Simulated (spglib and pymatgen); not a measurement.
EuNi$_{5}$As$_{3}$ structure problem

```xyz
18
Lattice="1.8568 -6.0500 0.0000 1.8568 6.0500 0.0000 0.0000 0.0000 11.7534" Properties=species:S:1:pos:R:3 pbc="T T T"
Eu     1.8568    -1.9754     2.9384
Eu     1.8568     1.9754     8.8151
Ni     1.8568    -2.3407    10.9716
Ni     1.8568     2.3407     0.7818
Ni     1.8568     2.3407     5.0949
Ni     1.8568    -2.3407     6.6586
Ni     1.8568     0.0000     0.0000
Ni     1.8568     0.0000     5.8767
Ni     1.8568     5.4576     7.5746
Ni     1.8568    -5.4576     4.1788
Ni     1.8568    -5.4576     1.6979
Ni     1.8568     5.4576    10.0555
As     1.8568     4.5848     5.3732
As     1.8568    -4.5848     6.3802
As     1.8568    -4.5848    11.2499
As     1.8568     4.5848     0.5035
As     1.8568    -1.3919     8.8151
As     1.8568     1.3919     2.9384
```

### Question
Find the space group, the conventional cell and the occupied Wyckoff positions.

### Answer
Orthorhombic, point group mmm, Pearson symbol oS36; the primitive cell holds 18 atoms. Sites, in one of the equivalent choices of origin:

Space group Cmcm (No. 63); a = 3.7136 Å, b = 12.1000 Å, c = 11.7534 Å, α = 90.00°, β = 90.00°, γ = 90.00°

| atom | site | symmetry | x | y | z |
|---|---|---|---|---|---|
| Eu | 4c | m2m | 0.0000 | 0.6633 | 0.2500 |
| Ni | 8f | m.. | 0.0000 | 0.3065 | 0.0665 |
| Ni | 4b | 2/m.. | 0.0000 | 0.5000 | 0.0000 |
| Ni | 8f | m.. | 0.0000 | 0.0490 | 0.6445 |
| As | 8f | m.. | 0.0000 | 0.1211 | 0.0428 |
| As | 4c | m2m | 0.0000 | 0.3850 | 0.2500 |

Coordinates from mp-16838 of the Materials Project (computed, not measured). By spglib and pymatgen, symprec 0.01 Å.
